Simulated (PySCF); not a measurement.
Gas-phase reaction: Cl2 + C + C2H3Cl = 3 CHCl

Method: PySCF energies plus ideal-gas RRHO corrections (1 bar). † marks an energy on the PBE0/def2-TZVP geometry and frequencies. Open shells (unrestricted): C (multiplicity 3); the rest are closed-shell singlets. Spin-orbit splitting is ignored; it lowers the true energy and changes the entropy of C. B3LYP is the form with VWN-RPA correlation.

B3LYP/def2-TZVP† gives ΔH°(298 K) = 218 kJ.

Question: What do r2SCAN/def2-TZVP†, HF/def2-TZVP†, ωB97X-V/def2-TZVP† give?

Answer: r2SCAN/def2-TZVP†: 241 kJ; HF/def2-TZVP†: 316 kJ; ωB97X-V/def2-TZVP†: 224 kJ. For scale, ΔH°(298 K) is 218 kJ at this level, 212 kJ at ωB97M-V/def2-TZVP†, and runs from 35 to 331 kJ over the 20 levels computed.
